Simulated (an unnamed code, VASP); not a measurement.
**SiSe in two plane-wave programs**

Aim: how closely do two programs agree when they are given the same cell, functional and k mesh? The structure shown is the start of the unnamed-code relaxation below; VASP solves that cell, so the two are compared at the walk's first step.

Method: plane waves, with VASP 6.6.1 beside it; PBE, in the unnamed code.

**1. The structure**

The cell holds 4 atoms: 2 Si and 2 Se. Cell: a = 4.128 Å, b = 3.440 Å, c = 31.800 Å, α = 90.0°, β = 90.0°, γ = 90.0°. Vacuum lies along c.

**2. The unnamed code: relaxation, PBE**

The unnamed code runs on its PAW soft_1 files.

The two programs are compared at the cell with which this relaxation starts, whose forces are those of its first step.

Input file input.yaml:

```yaml
crystal:
  lattice:
    - [4.12767495, 0.0, 0.0]
    - [0.0, 3.439729125, 0.0]
    - [0.0, 0.0, 31.8]
  atoms:
    - { symbol: Si, position: [0.1, 0.0, 0.5360558608] }
    - { symbol: Se, position: [0.5, 0.5, 0.5302869231] }
    - { symbol: Si, position: [0.6, 0.5, 0.4639441392] }
    - { symbol: Se, position: [0.0, 0.0, 0.4697130769] }
  periodic: [true, true, false]
kpoints:
  mp_grid: { grid: [6, 6, 1] }
hamiltonian:
  xc: pbe
  pseudopotentials: { kind: paw, paw: { folder: soft_1 } }
scf:
  occupations: { method: fermi_dirac, width: 0.02 }
relax:
  f_tol: 0.01
  max_steps: 100
  cell: {}
```

Run with:

```sh
> dft run input.yaml --threads 4 --pin off --max-ram 17510MiB --backend cpu --events-out ev --progress --plain --runs-dir out
```

Numbers of over 12 decimals in the logs are rounded to 6 here.

The program printed:

```text
Engine: dft, aarch64-unknown-linux-gnu
Pseudopotentials: kind: paw
Pseudopotential: Si, paw, valence charge 4, recommended cutoff 420 eV (normal), soft_1/Si.paw
Pseudopotential: Se, paw, valence charge 16, recommended cutoff 420 eV (normal), soft_1/Se.paw
Functional definition: PBE
  parameter kappa = 0.804
  parameter beta = 0.066725
  exchange = pbe_x(kappa = kappa, mu = beta*pi^2/3)
  correlation = pbe_c(beta = beta)
Crystal: 4 atoms, lattice volume = 451.499 Å³
Basis set: ecut = 420 eV, 8777 PW (Γ), exchange–correlation on 60×48×432 points (8 copies of the dense FFT grid, shifted against one another)
Bands: 24, of which v1, the nominal top of the filled ones, is band 20 counted from 1 (19 counted from 0)
Symmetry: 4 space group operations
Space group: Pmn21 (ITA 31), of the structure as read, at distance tolerance 7.7e-5 Å
k-points: 16 of 36 (time reversal used)
Non-local potential: Si, projectors of the file, l = 0: 2, l = 1: 2, l = 2: 1
Non-local potential: Se, projectors of the file, l = 0: 2, l = 1: 2, l = 2: 3, l = 3: 1
PAW form: soft (Blöchl's): semilocal exchange-correlation on the pseudo side does not see the compensation charge
PAW one-centre angular grid: Si, 110 points (default); XC on 64 Gauss nodes
PAW one-centre angular grid: Se, 590 points (default); XC on 64 Gauss nodes
Initial density: superposition of atomic densities (neutral atoms: chi_scale 0, normalization atom)
Initial wavefunctions: pseudopotential atomic-orbital guess
Functional: x = pbe(κ = 0.804, μ = 0.219515), c = pbe(β = 0.066725)
iter 1 solved again at ethr=1.91e-3 eV; its pass at ethr=3.10e-3 eV (dr2=7.63e-1 eV) is discarded
SCF iter   1: F=—  HF=-12208.281104 eV  |F-HF|=—  |Δ(HF+E_count)|=         —  Δρ=1.40e-2  dr2=7.69e-1  ethr=1.91e-3  ⟨swp⟩=1.2  Hψ=3615  notcnv=0
preconditioner: auto → Resta (q_TF=auto, 1.822 Å⁻¹)  ε∞=1.7  [insulator: Δε(μ)=0.241 eV  Ē_g=9.292 eV  σ=0.020 eV  W_gap=1.00  n_scr=40 (ndim 8)  ℏωp=7.7 eV  f_vac=0.783  D(μ)=0.03/eV (n_scr^D=0)  ε∞_Penn≈1.7  vacuum switching on, ρ_ref=6.3e-3 e/Å³]
SCF iter   2: F=—  HF=-12208.122282 eV  |F-HF|=—  |Δ(HF+E_count)|=   1.59e-1  Δρ=7.01e-3  dr2=1.71e-1  ethr=1.91e-3  ⟨swp⟩=3.0  Hψ=610  notcnv=0
preconditioner: auto → LDOS  [insulator: Δε(μ)=0.179 eV  Ē_g=9.328 eV  σ=0.020 eV  W_gap=0.98  n_scr=40 (ndim 8)  ℏωp=7.8 eV  f_vac=0.787  D(μ)=0.12/eV (n_scr^D=2)  ε∞_Penn≈1.7  β→1.0]
SCF iter   3: F=—  HF=-12208.128904 eV  |F-HF|=—  |Δ(HF+E_count)|=   6.62e-3  Δρ=2.43e-3  dr2=1.31e-1  ethr=4.28e-4  ⟨swp⟩=4.2  Hψ=817  notcnv=0  defer=1
SCF iter   4: F=—  HF=-12208.091569 eV  |F-HF|=—  |Δ(HF+E_count)|=   3.73e-2  Δρ=3.16e-4  dr2=3.93e-4  ethr=3.28e-4  ⟨swp⟩=3.6  Hψ=746  notcnv=0
SCF iter   5: F=—  HF=-12208.092635 eV  |F-HF|=—  |Δ(HF+E_count)|=   1.07e-3  Δρ=1.98e-4  dr2=1.86e-4  ethr=9.84e-7  ⟨swp⟩=4.0  Hψ=1040  notcnv=0
SCF iter   6: F=—  HF=-12208.092571 eV  |F-HF|=—  |Δ(HF+E_count)|=   6.41e-5  Δρ=3.01e-5  dr2=5.84e-6  ethr=4.64e-7  ⟨swp⟩=3.0  Hψ=809  notcnv=0
SCF iter   7: F=—  HF=-12208.092625 eV  |F-HF|=—  |Δ(HF+E_count)|=   5.45e-5  Δρ=8.86e-6  dr2=3.64e-7  ethr=1.46e-8  ⟨swp⟩=3.3  Hψ=906  notcnv=0
SCF iter   8: F=-12208.092625 eV  HF=-12208.092625 eV  |F-HF|=3.62e-8  |Δ(HF+E_count)|=   9.04e-9  Δρ=2.68e-6  dr2=2.36e-8  ethr=2.50e-10  ⟨swp⟩=7.8  Hψ=1939  notcnv=0
SCF 1 converged in 8 iterations: F = -12208.092625 eV  dr2 = 2.36e-8
  greatest PAW one-centre occupation: 1.000 electrons in one spin orbital (limit 2), on the Se atom at site 1 (counted from 0), in its partial waves of l = 2
relax step   1: F+E_penalty+E_count = -12208.09262513 eV  Δ(F+E_penalty+E_count) = +0.000e0 eV  max|allowed force component| = 3.797e0 eV/Å  Δτ_max = 0.0000 Å  P = +9.103 N/m  Ω = 451.499 Å³  fix = [c, alpha, beta]  reactions: c +0.000 N/m  (8 SCF iters, dr2 threshold 1.00e-7 eV, accepted)
[...]
relax step   5: F+E_penalty+E_count = -12209.52293104 eV  Δ(F+E_penalty+E_count) = -3.131e-3 eV  max|allowed force component| = 6.463e-2 eV/Å  Δτ_max = 0.0117 Å  P = -0.132 N/m  Ω = 528.052 Å³  energy of the carried Pulay correction = -1.188e-3 eV  fix = [c, alpha, beta]  reactions: c +0.000 N/m  (4 SCF iters, dr2 threshold 4.00e-7 eV, accepted)
[...]
relax step   6: F+E_penalty+E_count = -12209.52467506 eV  Δ(F+E_penalty+E_count) = -1.744e-3 eV  max|allowed force component| = 2.130e-2 eV/Å  Δτ_max = 0.0084 Å  P = +0.083 N/m  Ω = 524.617 Å³  energy of the carried Pulay correction = -1.139e-3 eV  fix = [c, alpha, beta]  reactions: c +0.000 N/m  (5 SCF iters, dr2 threshold 2.61e-7 eV, accepted)
[...]
relax step   7: F+E_penalty+E_count = -12209.52476967 eV  Δ(F+E_penalty+E_count) = -9.461e-5 eV  max|allowed force component| = 3.249e-3 eV/Å  Δτ_max = 0.0010 Å  P = -0.003 N/m  Ω = 525.513 Å³  energy of the carried Pulay correction = -1.152e-3 eV  fix = [c, alpha, beta]  reactions: c +0.000 N/m  (4 SCF iters, dr2 threshold 2.84e-8 eV, accepted)
[...]
relax step   8: F+E_penalty+E_count = -12209.52615876 eV  Δ(F+E_penalty+E_count) = -1.389e-3 eV  max|allowed force component| = 3.707e-3 eV/Å  Δτ_max = 0.0000 Å  P = +0.009 N/m  Ω = 525.513 Å³  fix = [c, alpha, beta]  reactions: c +0.000 N/m  stress off target by 2.38e-2 N/m on what of the cell is left free  SCF on the basis re-selected at this cell (its energy is not comparable with the rows above)  (8 SCF iters)
basis re-selected at this cell: Δ(F+E_penalty+E_count) = -1.389e-3 eV, ΔP = +0.012 N/m vs the last step (what re-selecting the basis moved, of the pressure what is left beyond the Pulay correction that the steps carried, after the strain that the cell walked since its last selection, with what the two solves' SCF thresholds leave and, on support functions, any second-order correction that the steps lacked; it is no measure of the basis error at this ecutwfc). The dense FFT grid was sized anew with the basis: this SCF ran on 30×25×216 points, the steps before it on 30×24×216, so part of this shift can come from that change (see relax.cell in the input reference). [rest of the remark cut]
SCF converged after 8 iterations
Free energy (F): -12209.526159 eV
Harris-Foulkes:  -12209.526159 eV  (|F-HF|=2.22e-9)
Internal energy: -12209.526159 eV  (E = F + TS)
E sigma→0 (E₀):  -12209.526159 eV
Fermi energy:    -4.105790 eV
--- Per-component energies (eV) ---
  E_band       = -1262.116417
  E_kinetic    = 295.916661
  E_local      = -62478.864733  (includes V_loc(G=0)·N_el)
  E_nonlocal   = -662.380753
  E_hartree    = 31117.321040
  E_xc         = -281.224968
  E_vxc        = -273.269565  (∫ρ·V_xc dr)
  E_paw        = -5281.452261  (= ΣΔE_a)
  E_vpaw       = -378.159314  (= ΣTr[D̂ρ^β])
  E_aug_tail   = -0.000657  (compensation charges beyond the density's cutoff)
  E_ewald      = 25081.159512
  E_smearing   = -0.000000  (= −TS)
  E_closure    = -0.000000  (closes the sum)
  Σ components = -12209.526159   (vs F -12209.526159, Δ=0.00e0)
--- Forces (eV/Å), atoms counted from 1 ---
  atom   1  Si     0.00041149    -0.00000000    -0.00370747
  atom   2  Se    -0.00041132     0.00000000    -0.00314606
  atom   3  Si     0.00041149    -0.00000000     0.00370747
  atom   4  Se    -0.00041132     0.00000000     0.00314606
  max |Σ_I F_I| component: 3.38e-7 eV/Å
--- 2D stress c σ (N/m, compression-positive) ---
       -0.006360      -0.000000      -0.000000
       -0.000000       0.023769       0.000000
        0.000000       0.000000       0.000000
  P = ½ c Tr σ = 0.0087 N/m
--- Relaxed structure (7 steps of the walk, 7 accepted, 1 SCFs on fresh bases) ---
  F+E_penalty+E_count = -12209.52615876 eV   max|allowed force component| = 3.707e-3 eV/Å   (the final SCF, on the basis selected at the relaxed cell)
  cell:  # Å, volume = 525.5131 Å³
    - [4.455981, 0.0, 0.0]
    - [0.0, 3.708627, 0.0]
    - [0.0, 0.0, 31.8]
  atoms:
    - { symbol: Si, position: [0.109503, 0, 0.537695] }
    - { symbol: Se, position: [0.490497, 0.5, 0.537724] }
    - { symbol: Si, position: [0.609503, 0.5, 0.462305] }
    - { symbol: Se, position: [-0.00950288, 0, 0.462276] }
```

It took 29 s on 4 threads of Arm Neoverse V1, shared host; peak memory 0.73 GiB.

The column dr2 measures how far the density is from self-consistency, as an energy; F and HF (Harris–Foulkes) agree once it is small.

**3. VASP: single point, PBE, start cell**

The same cell, functional, mesh and smearing now go to VASP, with its own data sets.

Lines of VASP's logs that name or quote its potential files are left out.

Input file INCAR:

```
SYSTEM = SiSe
PREC = Accurate
ENCUT = 400
EDIFF = 1E-06
NELM = 120
ISMEAR = -1
SIGMA = 0.02
LREAL = .FALSE.
ALGO = Normal
GGA = PE
NBANDS = 16
LORBIT = 11
LWAVE = .FALSE.
LCHARG = .FALSE.
ISIF = 2
LDIPOL = .TRUE.
IDIPOL = 3
DIPOL = 0.5 0.5 0.5
LVHAR = .TRUE.
LASPH = .TRUE.
GGA_COMPAT = .FALSE.
EFERMI = MIDGAP
NELMDL = -8
```

Input file POSCAR:

```
SiSe
1.0
    4.1276750000      0.0000000000      0.0000000000
    0.0000000000      3.4397290000      0.0000000000
    0.0000000000      0.0000000000     31.8000000000
Si Se
2 2
Direct
    0.0999999395      0.0000000727      0.5360558491
    0.5999999394      0.5000000727      0.4639441509
    0.4999999394      0.5000000727      0.5302869182
    0.9999999394      0.0000000727      0.4697130818
```

Input file KPOINTS:

```
Automatic mesh
0
Gamma
6 6 1
0 0 0
```

Potentials, in the order of the species: Si and Se (PBE family, release 64).

Run with:

```sh
> mpirun -np 1 vasp_std
```

The program printed:

```text
[banner, memory and clock lines left out]
running    1 mpi-ranks, on    1 nodes
 distrk:  each k-point on    1 cores,    1 groups
 distr:  one band on    1 cores,    1 groups

 POSCAR found type information on POSCAR SiSe
 POSCAR found :  2 types and       4 ions
 LDA part: xc-table for (Slater+PW92), standard interpolation
 POSCAR, INCAR and KPOINTS ok, starting setup
 FFT: planning ... GRIDC
 FFT: planning ... GRID_SOFT
 FFT: planning ... GRID
 WAVECAR not read
 entering main loop
       N       E                     dE             d eps       ncg     rms          rms(c)
DAV:   1     0.149091986235E+03    0.14909E+03   -0.50418E+03   512   0.671E+02
DAV:   2     0.205928551292E+01   -0.14703E+03   -0.13990E+03   840   0.142E+02
DAV:   3    -0.158258619605E+02   -0.17885E+02   -0.17740E+02   728   0.637E+01
DAV:   4    -0.163268276691E+02   -0.50097E+00   -0.49988E+00   696   0.127E+01
DAV:   5    -0.163369576912E+02   -0.10130E-01   -0.10128E-01   704   0.171E+00
DAV:   6    -0.163373764689E+02   -0.41878E-03   -0.41877E-03   752   0.355E-01
DAV:   7    -0.163373863098E+02   -0.98409E-05   -0.98409E-05   800   0.461E-02
DAV:   8    -0.163373868628E+02   -0.55302E-06   -0.55271E-06   656   0.947E-03    0.889E+00
DAV:   9    -0.162032746425E+02    0.13411E+00   -0.88456E-02   648   0.164E+00    0.530E+00
DAV:  10    -0.161413840654E+02    0.61891E-01   -0.16279E-01   680   0.222E+00    0.340E-01
DAV:  11    -0.161393076162E+02    0.20764E-02   -0.10005E-02   704   0.649E-01    0.176E-01
DAV:  12    -0.161386087477E+02    0.69887E-03   -0.85904E-04   720   0.153E-01    0.873E-02
DAV:  13    -0.161378473983E+02    0.76135E-03   -0.65279E-04   680   0.116E-01    0.305E-02
DAV:  14    -0.161377683327E+02    0.79066E-04   -0.23914E-04   688   0.627E-02    0.212E-02
DAV:  15    -0.161381064675E+02   -0.33813E-03   -0.26710E-04   576   0.620E-02    0.187E-02
DAV:  16    -0.161382966879E+02   -0.19022E-03   -0.15683E-05   648   0.190E-02    0.803E-03
DAV:  17    -0.161385975726E+02   -0.30088E-03   -0.17094E-05   608   0.183E-02    0.614E-03
DAV:  18    -0.161386509597E+02   -0.53387E-04   -0.26617E-06   592   0.681E-03    0.318E-03
DAV:  19    -0.161387481407E+02   -0.97181E-04   -0.33132E-06   552   0.595E-03    0.185E-03
DAV:  20    -0.161387679731E+02   -0.19832E-04   -0.62674E-07   560   0.266E-03    0.774E-04
DAV:  21    -0.161387922909E+02   -0.24318E-04   -0.95533E-07   440   0.282E-03    0.509E-04
DAV:  22    -0.161387965773E+02   -0.42864E-05   -0.12106E-07   576   0.109E-03    0.185E-04
DAV:  23    -0.161388015598E+02   -0.49825E-05   -0.22836E-07   432   0.102E-03    0.127E-04
DAV:  24    -0.161388025044E+02   -0.94468E-06   -0.22292E-08   560   0.386E-04
   1 F= -.16138803E+02 E0= -.16138489E+02  d E =-.626156E-03
```

Parts of OUTCAR (step 3):

```text
ion  position               nearest neighbor table
   1  0.100  0.000  0.536-   4 2.15   3 2.39   3 2.39
   2  0.600  0.500  0.464-   3 2.15   4 2.39   4 2.39
   3  0.500  0.500  0.530-   2 2.15   1 2.39   1 2.39
   4  1.000  0.000  0.470-   1 2.15   2 2.39   2 2.39

  LATTYP: Found a simple orthorhombic cell.
 ALAT       =     3.4397290000
 B/A-ratio  =     1.2000000581
 C/A-ratio  =     9.2449143523

 Subroutine GETGRP returns: Found  4 space group operations
 (whereof  2 operations were pure point group operations)

The static configuration has the point symmetry C_1h.
 The point group associated with its full space group is C_2v.

 Found     16 irreducible k-points:

   k-points           NKPTS =     16   k-points in BZ     NKDIM =     16   number of bands    NBANDS=     16

   dimension x,y,z NGX =    28 NGY =   24 NGZ =  210
   dimension x,y,z NGXF=    56 NGYF=   48 NGZF=  420

   ENCUT  =  400.0 eV  29.40 Ry    5.42 a.u.   6.73  5.61 51.86*2*pi/ulx,y,z

   NELECT =      20.0000    total number of electrons

 k-points in reciprocal lattice and weights: Automatic mesh
   0.00000000  0.00000000  0.00000000       0.028
   0.16666667  0.00000000  0.00000000       0.056
   0.33333333  0.00000000  0.00000000       0.056
   0.50000000  0.00000000  0.00000000       0.028
   0.00000000  0.16666667  0.00000000       0.056
   0.16666667  0.16666667  0.00000000       0.111
   0.33333333  0.16666667  0.00000000       0.111
   0.50000000  0.16666667  0.00000000       0.056
   0.00000000  0.33333333  0.00000000       0.056
[...]
0.33333333  0.50000000  0.00000000       0.056
   0.50000000  0.50000000  0.00000000       0.028

 dipolmoment           0.000000      0.000000     -0.000000 electrons x Angstroem

 average (electrostatic) potential at core
       1 -92.4039       2 -92.4039       3 -61.8322       4 -61.8322

 E-fermi :  -2.2903

 k-point     1 :       0.0000    0.0000    0.0000
  band No.  band energies     occupation
    ...
      6      -6.9943      2.00000
      7      -6.4619      2.00000
      8      -5.0737      2.00000
      9      -4.4021      2.00000
     10      -2.5905      2.00000
     11      -1.5100      0.00000
     12      -1.0083      0.00000
     13       0.6593      0.00000
     14       1.2289      0.00000
     15       1.2440      0.00000
    ...

 k-point     2 :       0.1667    0.0000    0.0000
  band No.  band energies     occupation
    ...
      6      -7.2394      2.00000
      7      -6.8123      2.00000
      8      -4.4729      2.00000
      9      -3.6298      2.00000
     10      -3.1625      2.00000
     11      -1.1236      0.00000
     12      -0.6649      0.00000
     13      -0.0017      0.00000
     14       0.5491      0.00000
     15       1.5365      0.00000
    ...

 k-point     3 :       0.3333    0.0000    0.0000
  band No.  band energies     occupation
    ...
      6      -6.4121      2.00000
      7      -6.2935      2.00000
      8      -4.8338      2.00000
      9      -3.9369      2.00000
     10      -2.3586      1.93644
     11      -0.9167      0.00000
     12      -0.4660      0.00000
     13      -0.0357      0.00000
     14       0.4655      0.00000
     15       1.4969      0.00000
    ...

  Total        7.7854404      8.4079214     15.1232662      0.0000000      0.0000000      0.0000000
  in kB       27.6272034     29.8361225     53.6660134      0.0000000      0.0000000      0.0000000
  external PRESSURE =      37.0431131 kB  Pullay stress =       0.0000000 kB

  energy-cutoff  :      400.00
  volume of cell :      451.50
      direct lattice vectors                 reciprocal lattice vectors
     4.127675000  0.000000000  0.000000000     0.242267136  0.000000000  0.000000000
     0.000000000  3.439729000  0.000000000     0.000000000  0.290720577  0.000000000
     0.000000000  0.000000000 31.800000000     0.000000000  0.000000000  0.031446541

 POSITION                                       TOTAL-FORCE (eV/Angst)
 -----------------------------------------------------------------------------------
      0.41277      0.00000     17.04658        -0.024540      0.000000      3.408382
      2.47660      1.71986     14.75342        -0.024540      0.000000     -3.408382
      2.06384      1.71986     16.86312         0.024540      0.000000      3.805742
      4.12767      0.00000     14.93688         0.024540      0.000000     -3.805742
 -----------------------------------------------------------------------------------
    total drift:                                0.000034     -0.000201      0.000034

  FREE ENERGIE OF THE ION-ELECTRON SYSTEM (eV)
  ---------------------------------------------------
  free  energy   TOTEN  =       -16.1388025044 eV

  energy  without entropy=      -16.1381763480  energy(sigma->0) =      -16.13848943

 vacuum level on the upper side and lower side of the slab         1.884         1.884

 total charge
# of ion       s       p       d       tot
------------------------------------------
    1        0.902   0.749   0.000   1.650
    2        0.902   0.749   0.000   1.650
    3        1.471   2.457   0.090   4.018
    4        1.471   2.457   0.090   4.018
--------------------------------------------------
tot          4.745   6.411   0.181  11.337

[... 3 further parts left out ...]
```

**4. Comparison**

Known differences besides the potentials themselves: the unnamed code cuts the interaction across the vacuum, VASP repeats the sheet with a dipole correction (LDIPOL); the data sets hold 40 valence electrons in the unnamed code (on its PAW soft_1 files) and 20 in VASP; the cutoff is 420 eV in the unnamed code and 400 eV in VASP. Total energies have different zeros and are not compared.

Forces (eV/Å; atoms numbered as in POSCAR):

| atom | unnamed code x, y, z | VASP x, y, z |
| --- | --- | --- |
| Si1 | -0.028, 0.000, 3.387 | -0.025, 0.000, 3.408 |
| Si2 | -0.028, 0.000, -3.387 | -0.025, 0.000, -3.408 |
| Se3 | 0.028, 0.000, 3.797 | 0.025, 0.000, 3.806 |
| Se4 | 0.028, 0.000, -3.797 | 0.025, 0.000, -3.806 |

The forces differ by 9.6 meV/Å r.m.s., which is 0.5 % of the r.m.s. force of 2.086 eV/Å (both taken over all components). Where the cell holds vacuum, a pressure given here is an average over it and none of the material.

**5. Summary of results**

| Item | Value |
| --- | --- |
| r.m.s. force difference (single point, PBE, start cell) | 0.46 % of the r.m.s. force |

In words: The r.m.s. force difference is 0.46 % of the r.m.s. force (single point, PBE, start cell), within the 3 % picked in this series as the mark of a large difference. The data sets hold unlike numbers of valence electrons (40 in the unnamed code and 20 in VASP), so part of the differences may come from the potentials. Such differences can come from data sets, numerical settings and the points named under the comparisons, not from the functional's error against experiment.

[Lines on the potential files, build, host, timing and source positions are cut from VASP's logs without a mark.]

[Logs are printed without paths, hosts, clocks, repeated set-up lines and the standing remarks that a program may print on its own settings, such as how far it seeks lower states.]

[Hosts, paths, dates, database ids (printed as entryN), source tags and the programs' standing remarks are cut or masked in the printed files.]

[VASP runs that did not converge can be left out without a line of their own.]
